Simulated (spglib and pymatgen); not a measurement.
```
LiGdS2
1.0
    1.97746     1.14169     6.16877
   -1.97746     1.14169     6.16877
    0.00000    -2.28337     6.16877
Li Gd S
1 1 2
Cartesian
  0.00000   0.00000   9.25315
  1.97746   1.14169   6.16877
  0.00000   0.00000   4.61397
  0.00000   0.00000  13.89233
```

Question: Compute the reciprocal basis b1, b2, b3 (a_i·b_j = 2π δ_ij).

Answer: rows in 1/Å:
```
 1.5887   0.9172   0.3395
-1.5887   0.9172   0.3395
 0.0000  -1.8345   0.3395
```

Zone volume 2.968 Å⁻³.

Question: Reduce the Γ-centred 8×8×8 Monkhorst–Pack mesh by symmetry and time reversal: how many points are left?

Answer: 65 of 512.

Structure: Materials Project mp-1222370, relaxed with DFT. By spglib and pymatgen, symprec 0.01 Å.
